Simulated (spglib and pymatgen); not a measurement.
Simulated powder pattern, Fe Kα, λ = 1.93735 Å (kinematic, ideal powder, no thermal factors, no anomalous dispersion; the 14 strongest lines at most, above 1 %, up to 2θ = 90°):

```json
[
 {"2θ (°)": "33.44", "I/Imax (%)": "63"},
 {"2θ (°)": "38.98", "I/Imax (%)": "22"},
 {"2θ (°)": "40.27", "I/Imax (%)": "44"},
 {"2θ (°)": "43.52", "I/Imax (%)": "33"},
 {"2θ (°)": "50.20", "I/Imax (%)": "100"},
 {"2θ (°)": "53.34", "I/Imax (%)": "45"},
 {"2θ (°)": "56.86", "I/Imax (%)": "32"},
 {"2θ (°)": "57.57", "I/Imax (%)": "12"},
 {"2θ (°)": "59.86", "I/Imax (%)": "20"},
 {"2θ (°)": "60.10", "I/Imax (%)": "24"},
 {"2θ (°)": "74.01", "I/Imax (%)": "13"},
 {"2θ (°)": "77.13", "I/Imax (%)": "21"},
 {"2θ (°)": "81.74", "I/Imax (%)": "27"},
 {"2θ (°)": "86.72", "I/Imax (%)": "11"}
]
```

Problem. Pick the candidate that matches the pattern.
A. TaNiGe, Pnma (No. 62), a = 6.2609 Å, b = 3.7518 Å, c = 7.1515 Å, α = β = γ = 90.00°
B. TaNiAs, Pnma (No. 62), a = 6.2905 Å, b = 3.7027 Å, c = 7.3017 Å, α = β = γ = 90.00°
C. TaBeB, P-6m2 (No. 187), a = b = 3.2499 Å, c = 3.2461 Å, α = β = 90.00°, γ = 120.00°
D. TaNiB2, Pnma (No. 62), a = 5.9975 Å, b = 3.1077 Å, c = 8.1381 Å, α = β = γ = 90.00°

Solution. D, TaNiB2, Pnma (No. 62), a = 5.9975 Å, b = 3.1077 Å, c = 8.1381 Å, α = β = γ = 90.00°

Other candidates: TaNiAs, DFT-relaxed, Materials Project mp-1102844; TaBeB, DFT-relaxed, Materials Project mp-1217960; TaNiGe, DFT-relaxed, Materials Project mp-22636.

Structure: Materials Project mp-22709, relaxed with DFT. Worked out with spglib and pymatgen to 0.01 Å.
